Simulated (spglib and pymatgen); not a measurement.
Given:

```
CELL_PARAMETERS angstrom
      4.53875     0.00000     0.00000
      0.00000     4.12302     0.00000
     -1.85128     0.00000     8.17974
ATOMIC_POSITIONS crystal
  La 0.09301 0.75000 0.20169
  La 0.90699 0.25000 0.79831
  Si 0.82922 0.75000 0.50577
  Si 0.17078 0.25000 0.49423
  Si 0.53867 0.25000 0.09215
  Si 0.46133 0.75000 0.90785
  Ru 0.62037 0.25000 0.38944
  Ru 0.37963 0.75000 0.61056
```

Problem. Find the space group, the conventional cell and the occupied Wyckoff positions.

Solution. Monoclinic, point group 2/m, Pearson symbol mP8; the primitive cell holds 8 atoms. Sites, in one of the equivalent choices of origin:

Space group P2₁/m (No. 11); a = 4.539 Å, b = 4.123 Å, c = 8.387 Å, α = 90.00°, β = 102.75°, γ = 90.00°

| atom | site | symmetry | x | y | z |
|---|---|---|---|---|---|
| La | 2e | m | 0.0930 | 0.7500 | 0.2017 |
| Si | 2e | m | 0.1708 | 0.2500 | 0.4942 |
| Si | 2e | m | 0.5387 | 0.2500 | 0.0922 |
| Ru | 2e | m | 0.6204 | 0.2500 | 0.3894 |

The structure is the DFT-relaxed one (GGA, GGA+U or r2SCAN) of Materials Project entry mp-28795. (spglib and pymatgen; tolerance 0.01 Å.)
